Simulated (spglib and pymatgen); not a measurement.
**Mn7C3 in Pnma**

Space group Pnma (No. 62); a = 4.4604 Å, b = 6.8113 Å, c = 11.7010 Å, α = 90.00°, β = 90.00°, γ = 90.00°

```json
[
 {"atom": "Mn", "site": "8d", "symmetry": "1", "x": "0.2477", "y": "0.0669", "z": "0.0159"},
 {"atom": "Mn", "site": "8d", "symmetry": "1", "x": "0.0495", "y": "0.0640", "z": "0.8071"},
 {"atom": "Mn", "site": "4c", "symmetry": ".m.", "x": "0.2840", "y": "0.2500", "z": "0.1981"},
 {"atom": "Mn", "site": "4c", "symmetry": ".m.", "x": "0.2841", "y": "0.2500", "z": "0.4090"},
 {"atom": "Mn", "site": "4c", "symmetry": ".m.", "x": "0.0697", "y": "0.2500", "z": "0.6270"},
 {"atom": "C", "site": "8d", "symmetry": "1", "x": "0.0455", "y": "0.0278", "z": "0.3538"},
 {"atom": "C", "site": "4c", "symmetry": ".m.", "x": "0.0343", "y": "0.7500", "z": "0.0627"}
]
```

Q: List all atoms of the conventional cell.

A: 40 atoms, in fractional coordinates:

```tsv
atom	x	y	z
Mn	0.2477	0.0669	0.0159
Mn	0.2477	0.4331	0.0159
Mn	0.2523	0.5669	0.5159
Mn	0.2523	0.9331	0.5159
Mn	0.7477	0.0669	0.4841
Mn	0.7477	0.4331	0.4841
Mn	0.7523	0.5669	0.9841
Mn	0.7523	0.9331	0.9841
Mn	0.0495	0.0640	0.8071
Mn	0.0495	0.4360	0.8071
Mn	0.4505	0.5640	0.3071
Mn	0.4505	0.9360	0.3071
Mn	0.5495	0.0640	0.6929
Mn	0.5495	0.4360	0.6929
Mn	0.9505	0.5640	0.1929
Mn	0.9505	0.9360	0.1929
Mn	0.2160	0.7500	0.6981
Mn	0.2840	0.2500	0.1981
Mn	0.7160	0.7500	0.8019
Mn	0.7840	0.2500	0.3019
Mn	0.2159	0.7500	0.9090
Mn	0.2841	0.2500	0.4090
Mn	0.7159	0.7500	0.5910
Mn	0.7841	0.2500	0.0910
Mn	0.0697	0.2500	0.6270
Mn	0.4303	0.7500	0.1270
Mn	0.5697	0.2500	0.8730
Mn	0.9303	0.7500	0.3730
C	0.0455	0.0278	0.3538
C	0.0455	0.4722	0.3538
C	0.4545	0.5278	0.8538
C	0.4545	0.9722	0.8538
C	0.5455	0.0278	0.1462
C	0.5455	0.4722	0.1462
C	0.9545	0.5278	0.6462
C	0.9545	0.9722	0.6462
C	0.0343	0.7500	0.0627
C	0.4657	0.2500	0.5627
C	0.5343	0.7500	0.4373
C	0.9657	0.2500	0.9373
```

Structure: Materials Project mp-21256, relaxed with DFT. Analysis: spglib and pymatgen, 0.01 Å.
